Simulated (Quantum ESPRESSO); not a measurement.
Output of a Quantum ESPRESSO run (abridged):

```
     G-vector sticks info
     --------------------
     sticks:   dense  smooth     PW     G-vecs:    dense   smooth      PW
     Sum         869     869    241               124325   124325   19155

     bravais-lattice index     =            6
     lattice parameter (alat)  =       6.0096  a.u.
     unit-cell volume          =    1415.8728 (a.u.)^3
     number of atoms/cell      =            8
     number of atomic types    =            2
     number of electrons       =        68.00
     number of Kohn-Sham states=           41
     kinetic-energy cutoff     =      75.0000  Ry
     charge density cutoff     =     300.0000  Ry
     scf convergence threshold =      1.0E-10
     mixing beta               =       0.3000
     number of iterations used =            8  local-TF  mixing
     Exchange-correlation= PBESOL
                           (   1   4  10   8   0   0   0)

     crystal axes: (cart. coord. in units of alat)
               a(1) = (   1.000000   0.000000   0.000000 )
               a(2) = (   0.000000   1.000000   0.000000 )
               a(3) = (   0.000000   0.000000   6.523612 )

     reciprocal axes: (cart. coord. in units 2 pi/alat)
               b(1) = (  1.000000  0.000000  0.000000 )
               b(2) = (  0.000000  1.000000  0.000000 )
               b(3) = (  0.000000  0.000000  0.153289 )

     ./Hf-sp.oncvpsp.upf
     Pseudo is Norm-conserving + core correction, Zval = 12.0
     Using radial grid of 1656 points,  8 beta functions with:

     ./N.oncvpsp.upf
     Pseudo is Norm-conserving + core correction, Zval =  5.0
     Using radial grid of 1058 points,  4 beta functions with:

     atomic species   valence    mass     pseudopotential
     Hf               12.00   178.49000     Hf( 1.00)
     N                 5.00    14.00700     N ( 1.00)

     16 Sym. Ops., with inversion, found ( 8 have fractional translation)

   Cartesian axes

     site n.     atom                  positions (alat units)
         1        Hf     tau(   1) = (   0.0000000   0.0000000   2.9082717  )
         2        Hf     tau(   2) = (  -0.5000000   0.5000000   2.2011579  )
         3        Hf     tau(   3) = (   0.0000000   0.0000000   4.3224537  )
         4        Hf     tau(   4) = (  -0.5000000   0.5000000   3.6153790  )
         5        N      tau(   5) = (   0.0000000   0.0000000   2.2011579  )
         6        N      tau(   6) = (  -0.5000000   0.5000000   2.9082717  )
         7        N      tau(   7) = (   0.0000000   0.0000000   3.6153790  )
         8        N      tau(   8) = (  -0.5000000   0.5000000   4.3224537  )

     number of k points=    10  Fermi-Dirac smearing, width (Ry)=  0.0073
                       cart. coord. in units 2pi/alat
        k(    1) = (   0.0000000   0.0000000   0.0000000), wk =   0.0408163
        k(    2) = (   0.0000000   0.1428571   0.0000000), wk =   0.1632653
        k(    3) = (   0.0000000   0.2857143   0.0000000), wk =   0.1632653
   [... 7 lines left out ...]

     Dense  grid:   124325 G-vectors     FFT dimensions: (  36,  36, 225)

     Initial potential from superposition of free atoms

     starting charge      67.9926, renormalised to      68.0000

     negative rho (up, down):  2.254E-05 0.000E+00

     Self-consistent Calculation

     iteration #  1     ecut=    75.00 Ry     beta= 0.30
     Davidson diagonalization with overlap
     ethr =  1.00E-02,  avg # of iterations =  2.0

     total energy              =    -534.11633409 Ry
     estimated scf accuracy    <       3.14523506 Ry

     iteration #  2     ecut=    75.00 Ry     beta= 0.30
     Davidson diagonalization with overlap
     ethr =  4.63E-03,  avg # of iterations =  1.0

     total energy              =    -533.68021626 Ry
     estimated scf accuracy    <       1.61272588 Ry

     iteration #  3     ecut=    75.00 Ry     beta= 0.30
     Davidson diagonalization with overlap
     ethr =  2.37E-03,  avg # of iterations =  2.9

     total energy              =    -533.92471948 Ry
     estimated scf accuracy    <       0.34211154 Ry

   [... 31 blocks of this kind left out ...]

     iteration # 35     ecut=    75.00 Ry     beta= 0.30
     Davidson diagonalization with overlap
     ethr =  4.75E-13,  avg # of iterations =  5.0

     total energy              =    -533.92974421 Ry
     estimated scf accuracy    <          1.5E-10 Ry

     iteration # 36     ecut=    75.00 Ry     beta= 0.30
     Davidson diagonalization with overlap
     ethr =  2.18E-13,  avg # of iterations =  3.3

     End of self-consistent calculation

          k = 0.0000 0.0000 0.0000 ( 15609 PWs)   bands (ev):

   -56.1374 -56.1307 -55.7577 -55.7129 -25.2031 -25.1528 -24.7614 -24.6829
   -24.6829 -24.6663 -24.6663 -24.4610 -24.4610 -24.3803 -24.3097 -24.3097
   -10.6205  -9.9176  -9.3978  -9.2239   0.2723   0.5572   1.9465   2.5740
     2.7858   2.7858   2.9279   2.9279   3.0048   3.6469   3.6469   3.8222
     3.8911   3.8911   4.8990   5.8568   6.2117   7.0090   7.0525   7.0525
     8.6335

          k = 0.0000 0.1429 0.0000 ( 15571 PWs)   bands (ev):

   -56.1332 -56.1265 -55.7515 -55.7111 -25.1783 -25.1598 -24.8843 -24.7919
   -24.6719 -24.6634 -24.6501 -24.5874 -24.4458 -24.3912 -24.3439 -24.3071
   -10.3157  -9.6602  -9.1358  -8.9630   0.0714   0.3182   1.4725   1.5927
     2.0651   2.1193   2.1932   2.2799   2.5294   2.6809   2.9678   3.0957
     4.4908   5.1077   5.9429   6.4270   6.6596   6.7078   7.1875   7.5171
     8.5381

   [... 8 blocks of this kind left out ...]

     the Fermi energy is     6.6239 ev

!    total energy              =    -533.92974422 Ry
     estimated scf accuracy    <          1.0E-10 Ry
     smearing contrib. (-TS)   =      -0.00792352 Ry
     internal energy E=F+TS    =    -533.92182070 Ry

     The total energy is F=E-TS. E is the sum of the following terms:
     one-electron contribution =   -3497.23715388 Ry
     hartree contribution      =    1759.75186864 Ry
     xc contribution           =    -137.62710166 Ry
     ewald contribution        =    1341.19056620 Ry

     convergence has been achieved in  36 iterations

     Forces acting on atoms (cartesian axes, Ry/au):

     atom    1 type  1   force =     0.00000000    0.00000000    0.00061513
     atom    2 type  1   force =     0.00000000    0.00000000    0.05360811
     atom    3 type  1   force =     0.00000000    0.00000000   -0.05360811
     atom    4 type  1   force =     0.00000000    0.00000000   -0.00061513
     atom    5 type  2   force =     0.00000000    0.00000000   -0.03342301
     atom    6 type  2   force =     0.00000000    0.00000000   -0.03413120
     atom    7 type  2   force =     0.00000000    0.00000000    0.03413120
     atom    8 type  2   force =     0.00000000    0.00000000    0.03342301

     Total force =     0.101550     Total SCF correction =     0.000054

          total   stress  (Ry/bohr**3)                   (kbar)     P=      -34.19
  -0.00030552   0.00000000   0.00000000          -44.94        0.00        0.00
   0.00000000  -0.00030552   0.00000000            0.00      -44.94        0.00
   0.00000000   0.00000000  -0.00008622            0.00        0.00      -12.68

   JOB DONE.
```

Q: Write an input that gives this output.

A: Other spellings and defaults could give the same log, and not every line can be read from it. The input that was run (DFT, PBEsol, plane waves, SSSP 1.1.2 precision (PBE) pseudopotentials):

```fortran
&CONTROL
    calculation = 'scf'
    outdir = './tmp'
    pseudo_dir = './'
    tprnfor = .true.
    tstress = .true.
/
&SYSTEM
    ibrav = 6
    celldm(1) = 6.0095974174
    celldm(3) = 6.523611524265
    nat = 8
    ntyp = 2
    ecutwfc = 75
    occupations = 'smearing'
    smearing = 'fermi-dirac'
    degauss = 0.0073499
    input_dft = 'pbesol'
/
&ELECTRONS
    conv_thr = 1.0d-10
    mixing_beta = 0.3
    mixing_mode = 'local-TF'
/
ATOMIC_SPECIES
Hf   178.4900  Hf-sp.oncvpsp.upf
N     14.0070  N.oncvpsp.upf
ATOMIC_POSITIONS {crystal}
Hf    0.0000000000    0.0000000000    0.4458070000
Hf   -0.5000000000    0.5000000000    0.3374140000
Hf    0.0000000000    0.0000000000    0.6625860000
Hf   -0.5000000000    0.5000000000    0.5541990000
N     0.0000000000    0.0000000000    0.3374140000
N    -0.5000000000    0.5000000000    0.4458070000
N     0.0000000000    0.0000000000    0.5541990000
N    -0.5000000000    0.5000000000    0.6625860000
K_POINTS {automatic}
7 7 1  0 0 0
```

The starting cell has typed, rounded lattice constants, without a prior relaxation at this level. The slab is cut from that crystal, and its faces are unrelaxed. Its lattice was rescaled by up to half a per cent. Spin polarisation is off, though cut faces can carry moments; the slab shows no gap. Forces in this geometry exceed 1 eV/Å.
